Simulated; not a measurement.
Molecule: TaH$_{4}$, net charge 1, singlet state. The spin state was set by rule; other spins were not relaxed. SMILES of the parent species: [TaH4]
Geometry from a B3LYP-D3(BJ)/def2-TZVP optimisation:
```
Ta
H 1 1.7356
H 1 1.7356 2 109.47
H 1 1.7356 2 109.47 3 120.00
H 1 1.7356 2 109.47 3 -120.00
```
Charge +1, spin multiplicity 1.

Problem. Give the harmonic wavenumbers at B3LYP-D3(BJ)/def2-TZVP (finite differences of forces, unscaled).

Solution. 630, 630, 630, 800, 800, 1992, 1992, 1992, 2006 cm⁻¹. Zero-point energy 16.4 kcal/mol.

Problem. From these and the geometry, give the ideal-gas thermochemistry at 298.15 K and 1 atm (rigid rotor, harmonic oscillator).

Solution. Point group Td, rotational symmetry number 12. Rotational constants 62.42, 62.42, 62.42 GHz. S(trans) 41.55, S(rot) 12.89, S(vib) 1.62, S(elec, spin only) 0.00, S 56.1 cal/(mol K). H(298) - H(0) 2.74 kcal/mol; G - E(el) 2.4 kcal/mol.
